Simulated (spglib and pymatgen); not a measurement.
Given:

```
CELL_PARAMETERS angstrom
      6.45528     0.00000     0.00000
      0.00000     7.55601     0.00000
     -1.94966     0.00000     5.91502
ATOMIC_POSITIONS crystal
  Hf 0.50000 0.65923 0.75000
  Hf 0.50000 0.34077 0.25000
  Cl 0.27919 0.39518 0.50436
  Cl 0.72081 0.60482 0.49564
  Cl 0.72081 0.39518 0.99564
  Cl 0.27919 0.60482 0.00436
  Cl 0.25218 0.14476 0.02627
  Cl 0.74782 0.85524 0.97373
  Cl 0.74782 0.14476 0.47373
  Cl 0.25218 0.85524 0.52627
```

Q: Determine the space group and list the independent atoms.

A: Monoclinic, point group 2/m, Pearson symbol mP10; the primitive cell holds 10 atoms. Sites, in one of the equivalent choices of origin:

Space group P2/c (No. 13); a = 6.455 Å, b = 7.556 Å, c = 6.228 Å, α = γ = 90.00°, β = 108.24°

```csv
atom,site,symmetry,x,y,z
Hf,2f,2,0.5000,0.3408,0.2500
Cl,4g,1,0.2792,0.6048,0.0044
Cl,4g,1,0.2522,0.1448,0.0263
```

Structure: Materials Project mp-29422, relaxed with DFT. By spglib and pymatgen, symprec 0.01 Å.
